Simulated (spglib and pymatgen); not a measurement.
This cell was written in a non-standard basis with a shifted origin.

```xyz
6
Lattice="2.2723 3.9356 0.0000 6.8167 -3.9356 -7.5244 -2.2723 3.9356 0.0000" Properties=species:S:1:pos:R:3 pbc="T T T"
Cu     1.9006     2.3125    -3.7466
Cu     6.4450    -0.3112    -7.5088
Sn     6.4450     2.3125    -7.5088
Sn     4.1728     3.6244    -3.7466
Tb     1.9006     4.9363    -1.8655
Tb     4.1728     1.0006    -5.6277
```

Question: What is the symmetry of this crystal? Give space group, standard cell and sites.

Answer: Hexagonal, point group 6/mmm, Pearson symbol hP6; the primitive cell holds 6 atoms. Sites, in one of the equivalent choices of origin:

Space group P6₃/mmc (No. 194); a = 4.544 Å, b = 4.544 Å, c = 7.524 Å, α = 90.00°, β = 90.00°, γ = 120.00°

```json
[
 {"atom": "Tb", "site": "2a", "symmetry": "-3m.", "x": "0.0000", "y": "0.0000", "z": "0.0000"},
 {"atom": "Cu", "site": "2d", "symmetry": "-6m2", "x": "0.6667", "y": "0.3333", "z": "0.2500"},
 {"atom": "Sn", "site": "2c", "symmetry": "-6m2", "x": "0.3333", "y": "0.6667", "z": "0.2500"}
]
```

The structure is the DFT-relaxed one (GGA, GGA+U or r2SCAN) of Materials Project entry mp-1019275. By spglib and pymatgen, symprec 0.01 Å.
